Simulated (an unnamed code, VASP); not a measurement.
# Sr2C: VASP beside the unnamed code, part 3 of 3

One calculation is typed for both programs; each brings its own data sets. How far apart do they land? The cell is generated by rule, not measured, and may not be a known phase. The cell is taken from a series of runs on this material, whose earlier steps may have relaxed, scaled, displaced or heated it; both programs get it as it stands.

VASP 6.6.1 and the unnamed code.

So far: VASP: relaxation of cell and atoms, PBE, pair 1; the unnamed code: relaxation of cell and atoms, PBE, pair 1; Comparison; VASP: relaxation of cell and atoms, PBE, pair 2; the unnamed code: relaxation of cell and atoms, PBE, pair 2; Differences.

### Step 8. The unnamed code: relaxation of cell and atoms, PBE, pair 3

Level of this step: the unnamed code beside VASP: Kohn-Sham DFT, plane waves, PBE (unnamed code).

The relaxed volume is the usual yardstick between codes: in a stiff, nearly cubic crystal its relative difference is about their pressure difference at one cell divided by the bulk modulus. Its start cell is another than that of the pair before, and may be another structure of the material.

The cell is taken from a series of runs on this material, whose earlier steps may have relaxed, scaled, displaced or heated it; both programs get it as it stands.

The input, input.yaml:

```yaml
crystal:
  lattice:
    - [6.5277412144, 0.0, 0.0]
    - [0.0, 6.5277412144, 0.0]
    - [0.0, 0.0, 4.2649677558]
  atoms:
    - { symbol: C, position: [0.0, 0.0, 0.0] }
    - { symbol: C, position: [0.5, 0.5, 0.5] }
    - { symbol: Sr, position: [0.3071368222, 0.3071368222, 0.0] }
    - { symbol: Sr, position: [0.8071368222, 0.1928631778, 0.5] }
    - { symbol: Sr, position: [0.1928631778, 0.8071368222, 0.5] }
    - { symbol: Sr, position: [0.6928631778, 0.6928631778, 0.0] }
kpoints:
  mp_grid: { grid: [6, 6, 8] }
hamiltonian:
  xc: pbe
scf:
  occupations: { method: methfessel_paxton, width: 0.15 }
output:
  forces: true
  stress: true
  eigenvalues: true
relax:
  adjacent_minimum: "off"
  f_tol: 0.001
  max_steps: 60
  cell: { stress_tol: 0.01 }
```

Started as:

```bash
$ dft run input.yaml --threads 8 --pin off --max-ram 14336MiB --backend cpu --events-out ev --progress --plain --runs-dir out
```

Numbers of over 12 decimals in the logs are rounded to 6 here.

The program printed:

```text
[...]
Crystal: 6 atoms, lattice volume = 181.736 Å³
Basis set: ecut = 420 eV, 3523 PW (Γ), exchange–correlation on 90×90×60 points (8 copies of the dense FFT grid, shifted against one another)
Bands: 30, of which v1, the nominal top of the filled ones, is band 24 counted from 1 (23 counted from 0)
Symmetry: 16 space group operations
[...]
k-points: 50 of 288
[...]
cell:  # Å, volume = 181.8319 Å³
    - [6.530542, 0, 0]
    - [0, 6.530542, 0]
    - [0, 0, 4.263553]
  atoms:
    - { symbol: C, position: [0, 0, 0] }
    - { symbol: C, position: [0.5, 0.5, 0.5] }
    - { symbol: Sr, position: [0.307032, 0.307032, 0] }
    - { symbol: Sr, position: [0.807032, 0.192968, 0.5] }
    - { symbol: Sr, position: [0.192968, 0.807032, 0.5] }
    - { symbol: Sr, position: [0.692968, 0.692968, 0] }
[key lines of the parts left out:]
SCF converged after 7 iterations
Free energy (F): -14675.526532 eV
Fermi energy:    6.556952 eV
P = ⅓ Tr σ = -0.0000 GPa (-0.000 kbar)
```

Run time: 13 s. Hardware: 8 threads of Arm Neoverse V1, shared host.

### Step 9. VASP: relaxation of cell and atoms, PBE, pair 3

The same cell, functional, mesh and smearing now go to VASP, with its own data sets.

The input, INCAR:

```
SYSTEM = Sr2C
PREC = Accurate
ENCUT = 600
EDIFF = 1E-07
NELM = 120
ISMEAR = 1
SIGMA = 0.15
LREAL = .FALSE.
ALGO = Normal
GGA = PE
NBANDS = 30
LORBIT = 11
LWAVE = .FALSE.
LCHARG = .FALSE.
ISIF = 3
IBRION = 2
NSW = 80
EDIFFG = -0.005
LASPH = .TRUE.
GGA_COMPAT = .FALSE.
NELMIN = 4
KPAR = 2
```

The input, POSCAR:

```
Sr2C
1.0
    6.5277410000      0.0000000000      0.0000000000
    0.0000000000      6.5277410000      0.0000000000
    0.0000000000      0.0000000000      4.2649680000
C Sr
2 4
Direct
    0.0000000000      0.0000000000      0.0000000000
    0.5000000766      0.5000000766      0.5000000000
    0.3071368794      0.3071368794      0.0000000000
    0.8071368028      0.1928631972      0.5000000000
    0.1928631972      0.8071368028      0.5000000000
    0.6928632738      0.6928632738      0.0000000000
```

The input, KPOINTS:

```
Automatic mesh
0
Gamma
6 6 8
0 0 0
```

PAW data sets: C and Sr_sv (PBE family, release 64).

Started as:

```bash
$ mpirun -np 2 vasp_std
```

The program printed:

```text
[... set-up lines as in an earlier step ...]
 entering main loop
       N       E                     dE             d eps       ncg     rms          rms(c)
DAV:   1     0.322000422360E+03    0.32200E+03   -0.24616E+04  3000   0.159E+03
DAV:   2     0.420255420398E+01   -0.31780E+03   -0.30386E+03  3408   0.335E+02
DAV:   3    -0.294803716453E+02   -0.33683E+02   -0.32944E+02  4732   0.821E+01
DAV:   4    -0.309696637686E+02   -0.14893E+01   -0.14810E+01  4226   0.177E+01
[...]
DAV:  15    -0.217352638592E+02   -0.92618E-06   -0.23759E-06  3940   0.667E-03    0.288E-03
DAV:  16    -0.217352636815E+02    0.17767E-06   -0.29923E-07  2712   0.239E-03    0.721E-04
DAV:  17    -0.217352636374E+02    0.44122E-07   -0.35855E-08  1908   0.107E-03
   1 F= -.21735264E+02 E0= -.21738390E+02  d E =-.217353E+02
[...]
2 F= -.21735638E+02 E0= -.21738855E+02  d E =-.374161E-03
[...]
3 F= -.21735639E+02 E0= -.21738861E+02  d E =-.375161E-03
[...]
4 F= -.21735651E+02 E0= -.21738867E+02  d E =-.126444E-04
 trial-energy change:   -0.000013  1 .order   -0.000013   -0.000015   -0.000011
 step:   3.9350(harm=  3.9350)  dis= 0.00073  next Energy=   -21.735667 (dE=-0.285E-04)
 reached required accuracy - stopping structural energy minimisation
```

Parts of OUTCAR (step 9):

```text
  Total        0.0075624      0.0075624     -0.0217037      0.0000000      0.0000000      0.0000000
  in kB        0.0663849      0.0663849     -0.1905201      0.0000000      0.0000000      0.0000000
  external PRESSURE =      -0.0192501 kB  Pullay stress =       0.0000000 kB

 POSITION                                       TOTAL-FORCE (eV/Angst)
 -----------------------------------------------------------------------------------
      0.00000     -0.00000      0.00000         0.000000      0.000000      0.000000
      3.26888      3.26888      2.13508        -0.000000      0.000000      0.000000
      2.00738      2.00738      0.00000        -0.002937     -0.002937      0.000000
      5.27626      1.26150      2.13508        -0.002937      0.002937      0.000000
      1.26150      5.27626      2.13508         0.002937     -0.002937      0.000000
      4.53038      4.53038      0.00000         0.002937      0.002937      0.000000
 -----------------------------------------------------------------------------------
    total drift:                               -0.000814     -0.000814     -0.000001

  FREE ENERGIE OF THE ION-ELECTRON SYSTEM (eV)
  ---------------------------------------------------
  free  energy   TOTEN  =       -21.7356514427 eV

  energy  without entropy=      -21.7452995966  energy(sigma->0) =      -21.73886749

[... 1 part as in an earlier step ...]

[... 3 further parts left out ...]
[key lines of the parts left out:]
E-fermi :   2.1090
```

The run keeps the 16 symmetry operations of its start, so it cannot find a distortion of lower symmetry.

### Step 10. Differences

Compared:

| quantity | unnamed code | VASP | difference |
| --- | --- | --- | --- |
| volume (Å³) | 181.83 | 182.52 | -0.38 % |
| edge a after relaxation, in the typed setting (Å) | 6.530 | 6.538 | -0.11 % |
| edge c after relaxation, in the typed setting (Å) | 4.264 | 4.270 | -0.15 % |

### Step 11. Summary of results

```yaml
difference_in_volume_relaxation_of_cell_and_atoms_pbe_pair_1: -0.39 %
difference_in_volume_relaxation_of_cell_and_atoms_pbe_pair_2: -0.43 %
difference_in_volume_relaxation_of_cell_and_atoms_pbe_pair_3: -0.38 %
```

What this shows: The difference in volume is -0.43 % (relaxation of cell and atoms, PBE, pair 2), within the 1.2 % picked in this series as the mark of a large difference, as far as the stopping tolerances let one tell. 4 further pairs of this series are not shown here. Such differences can come from data sets, numerical settings and the points named under the comparisons, not from the functional's error against experiment.

[Lines on the potential files, build, host, timing and source positions are cut from VASP's logs without a mark.]

[Logs are printed without paths, hosts, clocks, repeated set-up lines and the standing remarks that a program may print on its own settings, such as how far it seeks lower states.]

[Hosts, paths, dates, database ids (printed as entryN), source tags and the programs' standing remarks are cut or masked in the printed files.]

[VASP runs that did not converge can be left out without a line of their own.]
